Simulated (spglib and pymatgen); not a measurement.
Space group P-1 (No. 2); a = 4.939 Å, b = 8.346 Å, c = 12.124 Å, α = 71.14°, β = 89.68°, γ = 89.08°

```csv
atom,site,symmetry,x,y,z
K,2i,1,0.2574,0.4131,0.6524
K,2i,1,0.2366,0.9358,0.1388
Si,2i,1,0.7161,0.1837,0.5540
Si,2i,1,0.2051,0.4423,0.1460
Si,2i,1,0.2107,0.1996,0.3993
Si,2i,1,0.7064,0.6709,0.0631
O,2i,1,0.2858,0.3490,0.2810
O,2i,1,0.0981,0.7704,0.5656
O,2i,1,0.3940,0.6046,0.0927
O,2i,1,0.4038,0.2116,0.5033
O,2i,1,0.2405,0.3081,0.0754
O,2i,1,0.1065,0.4925,0.8593
O,2i,1,0.2433,0.0200,0.3764
O,2i,1,0.2319,0.7045,0.3669
O,2i,1,0.2490,0.1626,0.9073
```

Q: Which lines does a powder of this crystal give with neutron radiation (λ = 1.5401 Å)?

A: Simulated powder pattern, neutron, λ = 1.5401 Å (kinematic, ideal powder, no thermal factors, coherent scattering alone; the 30 strongest lines at most, above 1 %, up to 2θ = 90°):

```
2θ (°)  d (Å)  I/Imax (%)                hkl
------  -----  ----------  -----------------
11.19   7.897          44              (010)
11.35   7.786          86              (011)
15.43   5.737          63              (002)
15.52   5.701          62           (0 -1 1)
15.87   5.577          46              (012)
19.55   4.536          92     (101)+(-1 0 1)
21.05   4.216          31              (110)
21.13   4.199          44              (111)
21.27   4.172          42              (021)
23.75   3.742          25           (-1 0 2)
29.40   3.035          31           (-1 2 2)
31.15   2.868          62              (004)
31.34   2.851          60           (0 -2 2)
34.52   2.595          85              (033)
36.34   2.469         100              (200)
41.55   2.171          47           (-1 1 5)
42.00   2.149          49           (1 -3 1)
43.66   2.071          29           (-2 2 2)
48.61   1.871          26           (-2 0 4)
50.05   1.820          36              (144)
57.50   1.601          30           (1 3 -4)
60.13   1.537          31           (0 -2 6)
60.99   1.517          31           (-2 4 4)
70.28   1.338          27           (-1 4 8)
72.12   1.308          38  (2 2 -6)+(-2 5 5)
80.46   1.192          29           (3 -1 6)
82.18   1.172          38     (1 3 10)+(337)
82.69   1.166          45  (-2 3 9)+(4 2 -1)
83.18   1.160          29     (-3 3 7)+(174)
83.33   1.158          26           (1 -4 6)
```

The structure is the DFT-relaxed one (GGA, GGA+U or r2SCAN) of Materials Project entry mp-558603. By spglib and pymatgen, symprec 0.01 Å.
